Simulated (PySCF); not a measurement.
Gas-phase reaction: 2 N + C5H8 (cyclic) = 2 HCN + C3H6 (propylene)

Computed with PySCF (xtb for GFN2) and rigid-rotor harmonic-oscillator thermochemistry at 1 bar. The comparison is the NASA 1993 polynomial table, which mixes measured and estimated data. † marks an energy on the PBE0/def2-TZVP geometry and frequencies; other levels use their own. MP2 and CCSD(T) freeze the core. 6-31G* has spherical d functions here. Open shells (unrestricted): N (multiplicity 4); the rest are closed-shell singlets. GFN2 has no spin-polarisation term. B3LYP is the form with VWN-RPA correlation. MP2 isn't extrapolated to the basis-set limit; its ΔH°(298 K) is -643.2 kJ in def2-SVP and -695.5 kJ in def2-TZVPP. CCSD(T) isn't extrapolated to the basis-set limit. The harmonic model lacks anharmonicity and excited electronic states, which grow with temperature; levels with a mode under 35 cm⁻¹ are left out. Internal rotation in C3H6 (propylene) is treated as a harmonic vibration of one conformer, which makes the entropy rough. The table's entry may be an old estimate for C5H8 (cyclic) (not checked at source).

| level | ΔH°(298 K), kJ | minus table | ΔG°(1000 K), kJ |
|---|---|---|---|
| table | -689.5 | - | -762.4 |
| B3LYP/6-31G* | -677.9 | 11.6 | -748.4 |
| B3LYP/def2-TZVP† | -732.7 | -43.2 | -803.5 |
| CCSD(T)/def2-SVP† | -604.7 | 84.8 | -675.5 |
| GFN2-xTB | -1261.8 | -572.3 | -1330.8 |
| M06-2X/def2-TZVP† | -689.7 | -0.2 | -760.5 |
| MP2/def2-TZVPP† | -695.5 | -6.0 | -766.3 |
| PBE/def2-TZVP† | -754.2 | -64.7 | -825.0 |
| PBE0/def2-SVP† | -626.7 | 62.8 | -697.5 |
| PBE0/def2-TZVP | -651.3 | 38.2 | -722.1 |
| LDA/def2-TZVP† | -782.9 | -93.4 | -853.7 |
| ωB97X-V/def2-TZVP† | -677.9 | 11.6 | -748.7 |
